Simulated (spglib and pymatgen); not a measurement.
BaZnIn3: tetragonal, a = 4.7686 Å, b = 4.7686 Å, c = 12.1060 Å, α = 90.00°, β = 90.00°, γ = 90.00°.

### Question
Compute d for (103) and (322) and their interplanar angle.

### Answer
d(103) = 3.080 Å, d(322) = 1.292 Å, angle between normals 46.5°; both lie in the zone [-6 7 2].

### Question
Compute d for (2 -2 3) and (121) and their interplanar angle.

### Answer
d(2 -2 3) = 1.556 Å, d(121) = 2.100 Å, angle between normals 102.7°; both lie in the zone [-8 1 6].

### Question
Compute d for (131) and (010) and their interplanar angle.

### Answer
d(131) = 1.496 Å, d(010) = 4.769 Å, angle between normals 19.7°; both lie in the zone [-1 0 1].

Coordinates from mp-1227349 of the Materials Project (computed, not measured). Worked out with spglib and pymatgen to 0.01 Å.
